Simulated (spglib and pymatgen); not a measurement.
Space group P-62m (No. 189); a = 7.796 Å, b = 7.796 Å, c = 3.794 Å, α = 90.00°, β = 90.00°, γ = 120.00°

| atom | site | symmetry | x | y | z |
|---|---|---|---|---|---|
| Y | 3g | m2m | 0.4028 | 0.4028 | 0.5000 |
| Tl | 3f | m2m | 0.0000 | 0.2672 | 0.0000 |
| Pd | 2c | -6.. | 0.3333 | 0.6667 | 0.0000 |
| Pd | 1b | -62m | 0.0000 | 0.0000 | 0.5000 |

Task: Do the factor-group analysis of the Γ-point phonons.

Result: Point group -6m2, 9 atoms in the primitive cell, 27 modes. Γ = 2A1' + 2A2' + 7E' + A1'' + 4A2'' + 2E''. Acoustic: E' + A2''. IR active: 6E' + 3A2''. Raman active: 2A1' + 6E' + 2E''. Silent: 2A2' + A1''. (Labels as in phonopy's character tables, standard setting.)

The structure is the DFT-relaxed one (GGA, GGA+U or r2SCAN) of Materials Project entry mp-11547. (spglib and pymatgen; tolerance 0.01 Å.)
